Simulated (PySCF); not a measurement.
AlCl2, SMILES [Cl][Al+][Cl], charge +1. Atoms are numbered in the order given.

```xyz
3

Al     0.0000     0.0000     0.0000
Cl     0.0000     0.0000    -1.9927
Cl     0.0000     0.0000     1.9927
```
Charge +1, spin multiplicity 1.

Coordinates come from a ωB97X-D3(BJ)/def2-TZVP optimisation. The spin state was assumed, not searched. The isomer is the one that the SMILES or the coordinates give; other isomers of the formula were not compared.

Two levels are set side by side: PBE/pcSseg-2 (PySCF) and HF/pcSseg-2 (PySCF). GIAO shifts against HCl (³⁵Cl) at the same level; non-relativistic, no solvent, atoms listed together averaged. Without spin–orbit terms, shifts of atoms bonded to Cl or Br come out too high at both levels. Differences are taken from unrounded values.

```
quantity                      HF
-------------------------  -----
δ(³⁵Cl) of Cl2, Cl3 (ppm)  -61.1
```

Task: What does PBE give, and how far is it from HF? (An estimate is asked for; the answer gives what the named calculation found.)

Result: 
```
quantity                    PBE  PBE minus HF
-------------------------  ----  ------------
δ(³⁵Cl) of Cl2, Cl3 (ppm)  24.9          86.0
```

Rough cost on one machine, each run with all the roots and properties that it gave: HF against PBE within a factor of 2.
